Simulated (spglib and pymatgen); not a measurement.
## Sr$_{2}$CuO$_{4}$ in I4/mmm

Space group I4/mmm (No. 139); a = b = 3.8513 Å, c = 12.2778 Å, α = β = γ = 90.00°

```
atom  site  symmetry       x       y       z
----  ----  --------  ------  ------  ------
Sr      4e       4mm  0.0000  0.0000  0.3590
Cu      2a     4/mmm  0.0000  0.0000  0.0000
O       4c      mmm.  0.0000  0.5000  0.0000
O       4e       4mm  0.0000  0.0000  0.1560
```

In the conventional cell, repeated periodically, the Cu atom at (0.0000, 0.0000, 0.0000) of the first cell is removed; no atom relaxes.

What space group results, and how do the sites split?

Tetragonal, point group 4/mmm (order 16, from 16), Pearson symbol tP13. Sites in one of the equivalent settings:

Space group P4/mmm (No. 123); a = b = 3.851 Å, c = 12.278 Å, α = β = γ = 90.00°

```tsv
atom	site	symmetry	x	y	z
Sr	2g	4mm	0.0000	0.0000	0.3590
Sr	2h	4mm	0.5000	0.5000	0.1410
O	2f	mmm.	0.0000	0.5000	0.0000
O	2g	4mm	0.0000	0.0000	0.1560
O	2h	4mm	0.5000	0.5000	0.3440
Cu	1d	4/mmm	0.5000	0.5000	0.5000
O	2e	mmm.	0.0000	0.5000	0.5000
```

The structure is the DFT-relaxed one (GGA, GGA+U or r2SCAN) of Materials Project entry mp-754322. Analysis: spglib and pymatgen, 0.01 Å.
